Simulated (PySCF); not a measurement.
Gas-phase reaction: 5 HSiNH2 + 4 SiH4 = 2 NH2 + 3 trisilylamine

Energies from PySCF, thermal terms from the rigid-rotor harmonic-oscillator model, ideal gas at 1 bar. † marks an energy on the PBE0/def2-TZVP geometry and frequencies. Open shells (unrestricted): NH2 (multiplicity 2); the rest are closed-shell singlets. B3LYP is the form with VWN-RPA correlation. HSiNH2: computed as isolated molecules; such fragments, hydroxides, amides, oligomers or adducts are transient or little studied in the gas.

ωB97X-V/def2-TZVP† gives ΔH°(298 K) = -597 kJ.

**Question.** What do B3LYP/def2-TZVP†, PBE/def2-TZVP†, HF/def2-TZVP† give?

**Answer.** B3LYP/def2-TZVP†: -449 kJ; PBE/def2-TZVP†: -429 kJ; HF/def2-TZVP†: -703 kJ. For scale, ΔH°(298 K) is -597 kJ at this level, -517 kJ at ωB97M-V/def2-TZVP†, and runs from -703 to -350 kJ over the 17 levels computed.
